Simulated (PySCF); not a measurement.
Gas-phase reaction: 2 AlH(CH₃)₂ + 2 CH₄ ⇌ Al₂H₆ + 2 C₃H₈

Computed with PySCF and rigid-rotor harmonic-oscillator thermochemistry at 1 bar. † marks an energy on the PBE0/def2-TZVP geometry and frequencies; other levels use their own. 6-31G* has spherical d functions here. All species are closed-shell singlets. B3LYP is the form with VWN-RPA correlation. Methyl groups turn as free rotors in AlH(CH₃)₂. AlH(CH₃)₂, Al₂H₆: computed as isolated molecules; such fragments, hydroxides, amides, oligomers or adducts are transient or little studied in the gas. The harmonic model lacks anharmonicity and excited electronic states, which grow with temperature; levels with a mode under 35 cm⁻¹ are left out. Internal rotation in C₃H₈ is treated as a harmonic vibration of one conformer, which makes the entropy rough.

ΔH° and ΔS° at 298 K: B3LYP/6-31G* 33 kJ, -182 J/K; BLYP/def2-TZVP† 79 kJ, -182 J/K; M06-2X/def2-TZVP† 61 kJ, -182 J/K.

With the heat capacities included, give log10 K (1 bar) at 1000, 1400, 1600, 1800, 2000 K from B3LYP/6-31G*, BLYP/def2-TZVP†, M06-2X/def2-TZVP†.


```csv
T (K),B3LYP/6-31G*,BLYP/def2-TZVP†,M06-2X/def2-TZVP†
1000,-11.2,-13.6,-12.7
1400,-10.4,-12.2,-11.6
1600,-10.1,-11.7,-11.1
1800,-9.9,-11.3,-10.8
2000,-9.6,-11.0,-10.5
```
